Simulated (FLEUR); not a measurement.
**Convergence study of the k-point mesh for SrO (I4mm, 2 atoms in the cell)**

```
CELL_PARAMETERS angstrom
      0.00000     2.56710     2.56710
      2.56710     0.00000     2.56710
      2.56710     2.56710     0.00000
ATOMIC_POSITIONS crystal
  Sr 0.00974 0.00974 0.99026
  O  0.50000 0.50000 0.50000
```

Method: PBEsol, all-electron FLAPW (FLEUR), scalar-relativistic valence.

Base settings: Kmax = 3.8 1/bohr; GmaxXC = 11.4 1/bohr; xcFunctional = PBEs; jspins = 1; l_soc = F; mode = hist; fermiSmearingEnergy = 0.00183747 Htr; mesh (inpgen div1-3) = 4 4 4; inpgen gamma flag = true; Gmax = 11.4 1/bohr.

Moved along: kpt_gamma.

The second cell is the first with its lattice scaled by 0.98.

Only quantities that move along the ladder and can be compared are tabulated.

The starting cell has typed, rounded lattice constants, without a prior relaxation at this level. Its lattice was rescaled by up to half a per cent. One atom was moved a little off its site on purpose. Values depend on the basis (sphere radii, cutoffs, local orbitals), which need not be converged.

| kpt_div | free energy less the last step's (meV/atom) | energy of the compressed cell less the first (meV/atom) | gap on the mesh (eV) |
|---|---|---|---|
| 2 2 2 | 102.56 | -11.46 | 3.005 |
| 4 4 4 | -0.55 | 18.02 | 3.206 |
| 5 5 5 | 0.79 | 14.47 | 3.400 |
| 7 7 7 | 1.57 | 8.70 | 3.310 |
| 9 9 9 | -0.26 | 12.57 | 3.271 |
| 11 11 11 | -0.38 | 13.74 | 3.252 |
| 13 13 13 | 0.04 | 13.33 | 3.241 |
| 16 16 16 | -0.03 | 14.06 | 3.213 |
| 19 19 19 | -0.25 | 13.90 | 3.226 |
| 22 22 22 | 0.00 | 13.67 | 3.213 |

Coarsest kpt_div that holds the energy of the compressed cell less the first within 1 meV/atom of the last step, with all finer ones: 11 11 11; the step before is off by 1.1 meV/atom.

Coarsest kpt_div that holds the free energy within 5 meV/atom of the last step, with all finer ones: 4 4 4; the step before is off by 100 meV/atom.

The gap on the mesh jumps up and down from mesh to mesh; it is no smooth measure of convergence.
